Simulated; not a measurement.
A set of related cells and their density of states at the Fermi level.

Cell A: a slab of Cu (fcc, Fm-3m) cut along (111), 7 atoms, hexagonal cell of 2.52 Å (5.5 Å²), symmetry P-3m1 within 0.02 Å, 12.4 Å thick under 16 Å of vacuum, in-plane vectors held at the crystal's; planes from bottom to top: Cu × 7; all atoms within 0.5 Å of the crystal's sites, in a cell too small to show a reconstruction; spin state with PBE: run without spin, k-point mesh 21×21×1.
```xyz
7
Lattice="2.5191 0.0000 0.0000 1.2596 2.1816 0.0000 0.0000 0.0000 28.3413" Properties=species:S:1:pos:R:3 pbc="T T T"
Cu     0.0000     0.0000     7.9867
Cu     1.2596     0.7272    10.0538
Cu     2.5191     1.4544    12.1118
Cu     0.0000     0.0000    14.1706
Cu     1.2596     0.7272    16.2294
Cu     2.5191     1.4544    18.2874
Cu     0.0000     0.0000    20.3546
```

Cell B: a stack of composition Cu7BN built on Cu (fcc, Fm-3m) (111), with 7 atoms on that crystal's sites, 9 atoms, hexagonal cell of 2.52 Å (5.5 Å²), symmetry P3m1 within 0.02 Å, 15.4 Å thick under 16 Å of vacuum, in-plane vectors held at the crystal's, which may strain the added film; planes from bottom to top: Cu × 7 | BN, its two faces unlike (dipole correction applied), in two parts with no bond between them, 3.0 Å apart at the widest; spin state with PBE: run without spin, k-point mesh 21×21×1.
```
CELL_PARAMETERS angstrom
      2.51915     0.00000     0.00000
      1.25957     2.18165     0.00000
      0.00000     0.00000    31.39634
ATOMIC_POSITIONS crystal
  Cu 0.00000 0.00000 0.25464
  Cu 0.33333 0.33333 0.32048
  Cu 0.66667 0.66667 0.38604
  Cu 0.00000 0.00000 0.45160
  Cu 0.33333 0.33333 0.51716
  Cu 0.66667 0.66667 0.58265
  Cu 0.00000 0.00000 0.64814
  N  0.00000 0.00000 0.74476
  B  0.33333 0.33333 0.74434
```

All numbers come from an electronic-structure code, plane waves with PAW, its PAW set soft_1, cutoff 420 eV, 500 eV for r2SCAN. The structures are at rest with PBE+D3(BJ), within the held lattices; other levels are single points on them. Neutral cells; Fermi-Dirac smearing of at most 0.10 eV in the solids, energies taken to zero width. The lattices are those relaxed with PBE+D3(BJ) or held as stated, so at other levels the solids can be strained, which adds to the spread. The structures are the rest points that the relaxations reached, not proven lowest. The d electrons get no Hubbard U. Values are for these cell sizes. A dispersion term ran beside these levels; it doesn't touch the electrons. Both spins, broadened by a Gaussian of 0.2 eV on the run's mesh.

What does r2SCAN give for the density of states at the Fermi level of each cell (states/eV per atom)?


```json
[
 {"cell": "A", "r2SCAN": "0.31"},
 {"cell": "B", "r2SCAN": "0.24"}
]
```

With r2SCAN the value of A exceeds that of B by 0.07 states/eV per atom.

And at the other levels?


| system | PBE |
|---|---|
| A | 0.32 |
| B | 0.25 |

With PBE the value of A exceeds that of B by 0.07 states/eV per atom.
